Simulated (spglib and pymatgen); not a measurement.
Total pair distribution g(r) of the ideal crystal, all pairs weighted alike, broadened by a Gaussian of σ = 0.08 Å:

```
r (Å) | g(r)
      2.5 |  0.00
      2.6 |  0.01
      2.7 | # 0.32
      2.8 | ############## 3.30
      2.9 | ############################## 7.11
      3.0 | ############## 3.21
      3.1 | # 0.34
      3.2 | ### 0.71
      3.3 | ############## 3.32
      3.4 | ############## 3.26
      3.5 | ### 0.67
      3.6 |  0.03
      3.7 |  0.00
      3.8 |  0.00
      3.9 |  0.00
      4.0 |  0.00
      4.1 |  0.00
      4.2 |  0.00
      4.3 |  0.00
      4.4 |  0.00
      4.5 |  0.05
      4.6 | #### 0.89
      4.7 | ############### 3.55
      4.8 | ############# 2.98
      4.9 | ## 0.53
      5.0 |  0.02
      5.1 |  0.00
      5.2 |  0.00
      5.3 |  0.03
      5.4 | #### 0.84
      5.5 | ################### 4.48
      5.6 | ###################### 5.11
      5.7 | ######## 1.94
      5.8 | ######## 1.83
      5.9 | #### 0.88
      6.0 |  0.09
```

### Question
Pick the candidate that matches the pair distribution.
A) Ag2S, P2₁/m (No. 11), a = 4.2218 Å, b = 7.4048 Å, c = 4.2336 Å, α = γ = 90.00°, β = 111.80°
B) CdO, Fm-3m (No. 225), a = b = c = 4.7220 Å, α = β = γ = 90.00°
C) CdCl2, R-3m, hexagonal axes (No. 166), a = b = 3.8572 Å, c = 18.3172 Å, α = β = 90.00°, γ = 120.00°
D) CdAg, Pm-3m (No. 221), a = b = c = 3.3527 Å, α = β = γ = 90.00°

### Answer
D, CdAg, Pm-3m (No. 221), a = b = c = 3.3527 Å, α = β = γ = 90.00°

Other candidates: CdO, DFT-relaxed, Materials Project mp-1132; Ag2S, DFT-relaxed, Materials Project mp-556225; CdCl2, DFT-relaxed, Materials Project mp-22881.

The structure is the DFT-relaxed one (GGA, GGA+U or r2SCAN) of Materials Project entry mp-2642. Worked out with spglib and pymatgen to 0.01 Å.
